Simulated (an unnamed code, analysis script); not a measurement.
## NiO: a spin model from a few spirals

Solve by hand for the leading couplings of NiO from a few spiral energies, and test them on the rest.

Program: the unnamed code. Level of theory: PBE, PAW (library files). Results are calculated unless marked as measured.

Experimental background.

“Local correlations, non-local screening, multiplets, and band formation in NiO” (2012, arxiv:1210.6675) quotes from earlier work for NiO, rock salt (NaCl structure) (bulk NiO, value quoted from literature): ordering temperature (Neel temperature) 523 K [Literature value cited from ref 1 in the introduction].

### Step 1. Starting point

It takes space group Fm-3m (No. 225, cubic). Conventional cell: a = 4.172 Å, b = 4.172 Å, c = 4.172 Å, α = 90.00°, β = 90.00°, γ = 90.00°. Ni has 6 O at 2.09 Å nearest. Nearest to O lie 6 Ni at 2.09 Å. Farther neighbours and most contacts between anions are not listed.

### Step 2. One of the runs

The input, input.yaml:

```yaml
crystal:
  lattice:
    - [0.0, 2.0859016414, 2.0859016414]
    - [2.0859016414, 0.0, 2.0859016414]
    - [2.0859016414, 2.0859016414, 0.0]
  atoms:
    - { symbol: Ni, position: [0.0, 0.0, 0.0], spin: 1.39, spin_axis: [1.0, 0.0, 0.0] }
    - { symbol: O, position: [0.5, 0.5, 0.5] }
kpoints:
  mp_grid: { grid: [16, 16, 16] }
hamiltonian:
  xc: pbe
scf:
  occupations: { method: fermi_dirac, width: 0.05 }
  max_iter: 120
  convergence: { dr2_threshold: 1.0e-08 }
basis:
  ecutwfc: 420.0
magnetization:
  noncollinear: true
  spin_spiral: { q: [0.625, 0.25, 0.625] }
checkpoint:
  read: start
```

Run with:

```console
$ dft run input.yaml --threads 1 --pin off --max-ram 2560MiB --backend cpu --events-out ev --progress --plain --runs-dir out
```

Numbers of over 12 decimals in the logs are rounded to 6 here.

The log of the run:

```text
Warning: checkpoint.read: spin treatment differs: saved collinear, current noncollinear; the saved charge density seeds this run and the saved magnetisation is carried along the axis that this deck's starting moments share; the saved density holds an absolute magnetisation of 1.7e0 μB; saved orbitals and DFT+U occupations are not carried; the saved PAW projector densities are carried along that axis
[...]
E_nonlocal   = 692.481864
  E_hartree    = 1644.302426
  E_xc         = -156.116431
  E_vxc        = -200.270465  (∫ρ·V_xc dr)
  E_paw        = -1791.895647  (= ΣΔE_a)
  E_vpaw       = -567.109056  (= ΣTr[D̂ρ^β])
  E_aug_tail   = 0.003135  (compensation charges beyond the density's cutoff)
  E_ewald      = -3254.798910
  E_smearing   = -0.005286  (= −TS)
  E_closure    = 0.000000  (closes the sum)
  Σ components = -6405.736650   (vs F -6405.736650, Δ=0.00e0)
[key lines of the parts left out:]
SCF converged after 10 iterations
Magnetization: |M| = 1.3908 μB,  M = (+1.3908, -0.0000, +0.0000) μB
Free energy (F): -6405.736650 eV
Fermi energy:    14.594917 eV
```

It took 4 min on 1 thread of Arm Neoverse V2, shared host; peak memory 1.4 GiB.

### Step 3. The energies

All runs are this input with another q; energies count from q = 0, for the one Ni atom of the cell, with the moments at 90° to the axis. The moment in the atom's sphere stays within 6 % of 1.39 μB.

| q (reciprocal lattice) | E(q) − E(0) (meV) |
| --- | --- |
| (0.125, 0, 0.125) | -43.92 |
| (0.25, 0, 0.25) | -88.82 |
| (0.375, 0, 0.375) | -22.74 |
| (0.5, 0, 0.5) | 36.58 |
| (0.5, 0.125, 0.5) | -6.94 |
| (0.625, 0.25, 0.625) | -65.07 |
| (0.5, 0.25, 0.625) | -82.93 |
| (0.25, 0.25, 0.625) | -158.77 |
| (0.25, 0.25, 0.5) | -176.84 |
| (0.125, 0.125, 0.25) | ? |
| (0.125, 0.125, 0.125) | -35.92 |

Wanted: the energy at q = (0.125, 0.125, 0.25).

### Step 4. The model

With E = −Σ J_ij e_i·e_j over ordered pairs of unit vectors, a spiral of cone angle θ has e_i·e_j = cos²θ + sin²θ cos(2π q·n) for atoms a lattice vector n apart. So E(q) − E(0) = sin²θ Σ_shells J_s c_s(q), with c_s(q) = Σ_n [1 − cos(2π q·n)] over the vectors of shell s; here sin²θ = 1.

The nearest 2 shells of Ni: 12 atoms at 2.95 Å and 6 atoms at 4.17 Å.

| q | c_1 | c_2 |
| --- | --- | --- |
| (0.125, 0, 0.125) | 2.343 | 2 |
| (0.25, 0, 0.25) | 8 | 4 |
| (0.375, 0, 0.375) | 13.657 | 2 |
| (0.5, 0, 0.5) | 16 | 0 |
| (0.5, 0.125, 0.5) | 15.414 | 1.757 |
| (0.625, 0.25, 0.625) | 15.657 | 4 |
| (0.5, 0.25, 0.625) | 15.414 | 4.586 |
| (0.25, 0.25, 0.625) | 14.243 | 7.414 |
| (0.25, 0.25, 0.5) | 12 | 8 |
| (0.125, 0.125, 0.25) | 4.343 | 4 |
| (0.125, 0.125, 0.125) | 1.757 | 1.757 |

### Step 5. Solving for the couplings

2 wavevectors fix 2 couplings:

- 16 J_1 + 0 J_2 = 36.58 meV, at q = (0.5, 0, 0.5)
- 12 J_1 + 8 J_2 = -176.84 meV, at q = (0.25, 0.25, 0.5)

The solution is J_1 = 2.29 meV and J_2 = -25.5 meV. The other points test it:

| q | from the model (meV) | computed (meV) |
| --- | --- | --- |
| (0.125, 0, 0.125) | -45.71 | -43.92 |
| (0.25, 0, 0.25) | -83.85 | -88.82 |
| (0.375, 0, 0.375) | -19.85 | -22.74 |
| (0.5, 0.125, 0.5) | -9.63 | -6.94 |
| (0.625, 0.25, 0.625) | -66.34 | -65.07 |
| (0.5, 0.25, 0.625) | -81.85 | -82.93 |
| (0.25, 0.25, 0.625) | -156.75 | -158.77 |
| (0.125, 0.125, 0.125) | -40.86 | -35.92 |

At the withheld point, 4.343 × (2.29) + 4 × (-25.5) = -92.2 meV.

### Step 6. An ordering temperature

In mean field, classical unit spins order at k_BT = (2/3) J(q*), where J(q) = J(0) − Σ J_s c_s(q) and q* makes it largest. Here J(0) = 12 × (2.29) + 6 × (-25.5) = -126 meV. On a grid of twelfths the sum Σ J_s c_s is lowest, -279 meV, at q* = (0, 0, 0.5) (or a point equivalent to it), so J(q*) = 153.2 meV. T = 2 × 153.2 / (3 × 0.08617) = 1185 K.

### Step 7. Results

| Quantity | Value |
| --- | --- |
| predicted at the withheld point | -92.2 meV |
| computed there | -88.9 meV |
| J_1 | 2.29 meV |
| J_2 | -25.5 meV |
| mean-field temperature by hand | 1185 K |

The model predicts -92.2 meV at the withheld point, and the run gave -88.9 meV, a miss of 1.6 % of the energy range. The points that fix the couplings were chosen among well-conditioned sets, weighing the miss at the visible test points against simple coefficients; there 2 shells miss by up to 5.0 meV, 2.3 % of the range. No spiral was computed at q*, so the order and the temperature extrapolate the model. A least-squares fit of 5 shells to the points with a result, r.m.s. miss 1.4 meV, gives J_1 = 1.99 and J_2 = -25.4 meV and 1162 K. Mean field leaves out fluctuations and runs high. No spin–orbit coupling is included. Without a U, semilocal functionals delocalise the d or f electrons of such compounds, which shrinks moments, overestimates superexchange, narrows or closes the gap and can change the order. Energies are free energies at a smearing of 0.05 eV, and with partly filled levels differences shift, at times strongly, as the smearing goes to zero.

Comparison with the measured values:

```
                quantity  measured  mean field, by hand
ordering temperature (K)       523      1185 (+126.6 %)
```

Measured values from arxiv:1210.6675 (2012).

**Verdict.** The ordering temperature is off by +126.6 %: a clear miss. Mean-field temperatures run high for given couplings and spin length. No cell relaxation is part of this session.

[Logs and program files are shortened in this print: banners, set-up blocks, solver, clock and traceback lines can be left out without a mark of their own.]

[Logs are printed without paths, hosts, clocks, repeated set-up lines and the standing remarks that a program may print on its own settings, such as how far it seeks lower states.]

[Hosts, paths, dates, database ids (printed as entryN), source tags and the programs' standing remarks are cut or masked in the printed files.]
